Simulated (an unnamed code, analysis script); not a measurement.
## MnS: exchange couplings from spin spirals, by hand

Spin spirals of MnS were computed at several wavevectors. Derive the leading couplings by hand from a few of them, and predict one that is withheld.

Calculated with the unnamed code; PBE with U = 4 eV on Mn d, PAW (library files).

The experiments to compare with:

For MnS, rock salt (x = 0), “Single-Crystal and Powder Neutron Diffraction Study of FeXMn1-XS Solid Solutions” (2011, arxiv:1108.4537) gives, by neutron diffraction: ordering temperature (Neel temperature) 150 K.

The database entry behind the starting cell differs from later determinations by our own check (an axis about 0.2 % short against later determinations), so it need not match the best structure at ambient conditions.

## (1) Starting point

Symmetry: Fm-3m, No. 225, cubic system. Conventional cell: a = 5.209 Å, b = 5.209 Å, c = 5.209 Å, α = 90.00°, β = 90.00°, γ = 90.00°. Nearest to Mn lie 6 S at 2.60 Å. Nearest to S lie 6 Mn at 2.60 Å. Farther neighbours and most contacts between anions are not listed.

## (2) One of the runs

Contents of input.yaml:

```yaml
crystal:
  lattice:
    - [0.0, 2.6045, 2.6045]
    - [2.6045, 0.0, 2.6045]
    - [2.6045, 2.6045, 0.0]
  atoms:
    - { symbol: Mn, position: [0.0, 0.0, 0.0], spin: 4.5, spin_axis: [1.0, 0.0, 0.0] }
    - { symbol: S, position: [0.5, 0.5, 0.5] }
kpoints:
  mp_grid: { grid: [8, 8, 8] }
hamiltonian:
  xc: pbe
  hubbard: { sites: [{ species: Mn, l: d, u_eff: 4.0 }] }
scf:
  occupations: { method: fermi_dirac, width: 0.05 }
  max_iter: 120
  convergence: { dr2_threshold: 1.0e-08 }
basis:
  ecutwfc: 420.0
magnetization:
  noncollinear: true
  spin_spiral: { q: [0.5, 0.5, 0.75] }
checkpoint:
  read: start
```

Run with:

```console
$ dft run input.yaml --threads 1 --pin off --max-ram 2560MiB --backend cpu --events-out ev --progress --plain --runs-dir out
```

Numbers of over 12 decimals in the logs are rounded to 6 here.

Log:

```text
[...]
E_hubbard    = 0.606009  (on-site DFT+U / exact-exchange correction)
  E_vhub       = -9.337697  (the Hubbard potential's part of the band-sum identity)
  E_paw        = -1907.559918  (= ΣΔE_a)
  E_vpaw       = -314.134817  (= ΣTr[D̂ρ^β])
  E_aug_tail   = -0.000008  (compensation charges beyond the density's cutoff)
  E_ewald      = -1925.114175
  E_smearing   = -0.000000  (= −TS)
  E_closure    = -0.000000  (closes the sum)
  Σ components = -4801.136874   (vs F -4801.136874, Δ=0.00e0)
[key lines of the parts left out:]
SCF converged after 7 iterations
Magnetization: |M| = 4.0819 μB,  M = (+4.0819, -0.0000, +0.0000) μB
Free energy (F): -4801.136874 eV
Fermi energy:    10.811399 eV
```

Run time: 2.7 min. Hardware: 1 thread of Arm Neoverse V2, shared host; peak memory 1.5 GiB.

## (3) The energies

All runs are this input with another q; energies count from q = 0, for the one Mn atom of the cell, with the moments at 90° to the axis. The moment in the atom's sphere stays within 2 % of 4.50 μB.

| q (reciprocal lattice) | E(q) − E(0) (meV) |
| --- | --- |
| (0.25, 0, 0.25) | -33.99 |
| (0.5, 0, 0.5) | ? |
| (0.5, 0.25, 0.5) | -43.96 |
| (0.5, 0.25, 0.75) | -40.70 |
| (0.25, 0.25, 0.5) | -51.22 |
| (0, 0, 0.25) | -38.32 |

Wanted: the energy at q = (0.5, 0, 0.5).

## (4) The model

With E = −Σ J_ij e_i·e_j over ordered pairs of unit vectors, a spiral of cone angle θ has e_i·e_j = cos²θ + sin²θ cos(2π q·n) for atoms a lattice vector n apart. So E(q) − E(0) = sin²θ Σ_shells J_s c_s(q), with c_s(q) = Σ_n [1 − cos(2π q·n)] over the vectors of shell s; here sin²θ = 1.

The nearest 2 shells of Mn: 12 atoms at 3.68 Å and 6 atoms at 5.21 Å.

| q | c_1 | c_2 |
| --- | --- | --- |
| (0.25, 0, 0.25) | 8 | 4 |
| (0.5, 0, 0.5) | 16 | 0 |
| (0.5, 0.25, 0.5) | 14 | 6 |
| (0.5, 0.25, 0.75) | 16 | 4 |
| (0.25, 0.25, 0.5) | 12 | 8 |
| (0, 0, 0.25) | 6 | 6 |

## (5) Solving for the couplings

2 wavevectors fix 2 couplings:

- 16 J_1 + 4 J_2 = -40.70 meV, at q = (0.5, 0.25, 0.75)
- 6 J_1 + 6 J_2 = -38.32 meV, at q = (0, 0, 0.25)

The solution is J_1 = -1.26 meV and J_2 = -5.12 meV. The other points test it:

| q | from the model (meV) | computed (meV) |
| --- | --- | --- |
| (0.25, 0, 0.25) | -30.60 | -33.99 |
| (0.5, 0.25, 0.5) | -48.42 | -43.96 |
| (0.25, 0.25, 0.5) | -56.14 | -51.22 |

At the withheld point, 16 × (-1.26) + 0 × (-5.12) = -20.2 meV.

## (6) An ordering temperature

In mean field, classical unit spins order at k_BT = (2/3) J(q*), where J(q) = J(0) − Σ J_s c_s(q) and q* makes it largest. Here J(0) = 12 × (-1.26) + 6 × (-5.12) = -45.9 meV. On a grid of twelfths the sum Σ J_s c_s is lowest, -76.6 meV, at q* = (0, 0, 0.5) (or a point equivalent to it), so J(q*) = 30.74 meV. T = 2 × 30.74 / (3 × 0.08617) = 238 K.

## (7) Results

```
predicted at the withheld point : -20.2 meV
computed there                  : -21.5 meV
J_1                             : -1.26 meV
J_2                             : -5.12 meV
mean-field temperature by hand  : 238 K
```

The model predicts -20.2 meV at the withheld point, and the run gave -21.5 meV, a miss of 2.5 % of the energy range. The points that fix the couplings were chosen among well-conditioned sets, weighing the miss at the visible test points against simple coefficients; there 2 shells miss by up to 4.9 meV, 9.6 % of the range. That is too much: this solution does not describe the spirals, and its couplings and temperature are no more than a scale. No spiral was computed at q*, so the order and the temperature extrapolate the model. A least-squares fit of 4 shells to the points with a result, r.m.s. miss 0.83 meV, gives J_1 = -0.986 and J_2 = -3.54 meV and 122 K. Mean field leaves out fluctuations and runs high. No spin–orbit coupling is included.

Comparison with the measured values:

| quantity | measured | mean field on the full fit |
| --- | --- | --- |
| ordering temperature (K) | 150 | 122 (-18.6 %) |

Measured values from arxiv:1108.4537 (2011).

**Verdict.** The ordering temperature is off by -18.6 %: fair agreement. Mean-field temperatures run high for given couplings and spin length. No cell relaxation is part of this session.

[Logs and program files are shortened in this print: banners, set-up blocks, solver, clock and traceback lines can be left out without a mark of their own.]

[Logs are printed without paths, hosts, clocks, repeated set-up lines and the standing remarks that a program may print on its own settings, such as how far it seeks lower states.]

[Hosts, paths, dates, database ids (printed as entryN), source tags and the programs' standing remarks are cut or masked in the printed files.]
